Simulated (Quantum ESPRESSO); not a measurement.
```xyz
10
Lattice="0.0000 5.7518 5.7518 5.7518 0.0000 5.7518 5.7518 5.7518 0.0000" Properties=species:S:1:pos:R:3 pbc="T T T"
Rb     8.6277     8.6277     8.6277
Rb     2.8759     2.8759     2.8759
Rb     5.7518     5.7518     5.7518
Bi     0.0000     0.0000     0.0000
Cl     2.6943     5.7518     5.7518
Cl     8.8094     5.7518     5.7518
Cl     5.7518     2.6943     5.7518
Cl     5.7518     8.8094     5.7518
Cl     5.7518     5.7518     2.6943
Cl     5.7518     5.7518     8.8094
```
The geometry is a computed Materials Project entry, not a measured one. It is Rb3BiCl6 in Fm-3m; whether this form has been observed was not checked. Stability against distortions was not tested.

A lattice sum over point charges, one formal value an element (Rb +1, Bi +3, Cl -1), with no Sternheimer factor, costs far less than a self-consistent run. Taken along the main axis of each site's self-consistent tensor, it gives:

```json
[
 {"site": "Cl (atoms 5, 6, 7, 8, 9, 10)", "V along that axis, point charges (a.u.)": "0.039"}
]
```

Task: How do the values of PBE PAW (JTH datasets; density from pw.x of a modified build of Quantum ESPRESSO, gradients reconstructed from it by a script) compare?

Result: 
```json
[
 {"site": "Cl", "Vzz, PAW (a.u.)": "0.806", "PAW over point charges": "21"}
]
```
  Cores are frozen. Against all-electron runs on small test molecules, this scheme's |Vzz| missed by −3 to −9 % on Cl.
